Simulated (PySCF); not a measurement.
Method: M06-2X/def2-TZVP // B3LYP-D3(BJ)/def2-TZVP (PySCF). All species are isolated molecules in the gas phase. One relaxed conformer stands for a flexible species; it need not be the lowest. Excitations are Tamm–Dancoff values on a coarser integration grid. The basis has no diffuse functions, so Rydberg states are missing or too high.

Reference species (SMILES): `[H]/N=C1\CO1` (neutral, multiplicity 1).

```yaml
T1 excitation (TDA): 5.66 eV
HOMO–LUMO gap: 10.87 eV
```

Changed species: `O=C=CN`.

Problem. Predict the effect on the T1 excitation (TDA) and HOMO–LUMO gap.

Solution. the T1 excitation (TDA) falls by 2.58 eV, to 3.08 eV; the HOMO–LUMO gap falls by 2.89 eV, to 7.98 eV.
